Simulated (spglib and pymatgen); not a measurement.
## HfCuGe: a form to analyse

```
CELL_PARAMETERS angstrom
      6.42656     0.00000     0.00000
      0.00000     3.91375     0.00000
      0.00000     0.00000     7.30545
ATOMIC_POSITIONS crystal
  Hf 0.01192 0.25000 0.80878
  Hf 0.98808 0.75000 0.19122
  Hf 0.48808 0.75000 0.30878
  Hf 0.51192 0.25000 0.69122
  Cu 0.16563 0.25000 0.42551
  Cu 0.83437 0.75000 0.57449
  Cu 0.33437 0.75000 0.92551
  Cu 0.66563 0.25000 0.07449
  Ge 0.77678 0.25000 0.39539
  Ge 0.22322 0.75000 0.60461
  Ge 0.72322 0.75000 0.89539
  Ge 0.27678 0.25000 0.10461
```

**Question.** Give the reciprocal lattice vectors (with 2π) and the volume of the Brillouin zone.

**Answer.** rows in 1/Å:
```
0.9777  0.0000  0.0000
0.0000  1.6054  0.0000
0.0000  0.0000  0.8601
```

Zone volume 1.350 Å⁻³.

**Question.** How many irreducible k-points remain of a Γ-centred 4×6×4 mesh, with time reversal?

**Answer.** 36 of 96.

Structure: Materials Project mp-1095504, relaxed with DFT. Worked out with spglib and pymatgen to 0.01 Å.
